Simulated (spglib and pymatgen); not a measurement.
**CsAlTe₃: one structure**

Input:

```
CELL_PARAMETERS angstrom
      8.29657     0.00000     0.00000
      0.00000    14.12703     0.00000
     -1.75170     0.00000     7.06824
ATOMIC_POSITIONS crystal
  Cs 0.25484 0.42029 0.78874
  Cs 0.74516 0.57971 0.21126
  Cs 0.74516 0.92029 0.71126
  Cs 0.25484 0.07971 0.28874
  Al 0.82177 0.27300 0.84712
  Al 0.17823 0.72700 0.15288
  Al 0.17823 0.77300 0.65288
  Al 0.82177 0.22700 0.34712
  Te 0.54820 0.32074 0.35322
  Te 0.45180 0.67926 0.64678
  Te 0.45180 0.82074 0.14678
  Te 0.54820 0.17926 0.85322
  Te 0.00380 0.17106 0.67308
  Te 0.99620 0.82894 0.32692
  Te 0.99620 0.67106 0.82692
  Te 0.00380 0.32894 0.17308
  Te 0.71907 0.42846 0.65716
  Te 0.28093 0.57154 0.34284
  Te 0.28093 0.92846 0.84284
  Te 0.71907 0.07154 0.15716
```

Problem. Determine the space group and list the independent atoms.

Solution. Monoclinic, point group 2/m, Pearson symbol mP20; the primitive cell holds 20 atoms. Sites, in one of the equivalent choices of origin:

Space group P2₁/c (No. 14); a = 8.2966 Å, b = 14.1270 Å, c = 7.2821 Å, α = γ = 90.00°, β = 103.92°

```
atom  site  symmetry       x       y       z
----  ----  --------  ------  ------  ------
Cs      4e         1  0.2548  0.0797  0.2887
Al      4e         1  0.1782  0.7270  0.1529
Te      4e         1  0.5482  0.3207  0.3532
Te      4e         1  0.0038  0.3289  0.1731
Te      4e         1  0.7191  0.0715  0.1572
```

Structure: Materials Project mp-1189272, relaxed with DFT. Analysis: spglib and pymatgen, 0.01 Å.
